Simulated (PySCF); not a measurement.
Gas-phase reaction: 3 SbF5 + 2 CF = 3 SbF3 + 2 CF4

Method: PySCF energies plus ideal-gas RRHO corrections (1 bar). † marks an energy on the PBE0/def2-TZVP geometry and frequencies; other levels use their own. Open shells (unrestricted): CF (multiplicity 2); the rest are closed-shell singlets. Spin-orbit splitting is ignored; it lowers the true energy and changes the entropy of CF. Sb: scalar-relativistic def2 core potential, no spin-orbit coupling.

PBE/def2-SVP gives ΔH°(298 K) = -1361 kJ.

Task: What do PBE0/def2-TZVP, BLYP/def2-TZVP†, ωB97X-V/def2-TZVP† give?

Result: PBE0/def2-TZVP: -1181 kJ; BLYP/def2-TZVP†: -1143 kJ; ωB97X-V/def2-TZVP†: -1111 kJ. For scale, ΔH°(298 K) is -1361 kJ at this level, -1138 kJ at ωB97M-V/def2-TZVP†, and runs from -1423 to -1000 kJ over the 17 levels computed († marks an energy on the PBE0/def2-TZVP geometry).
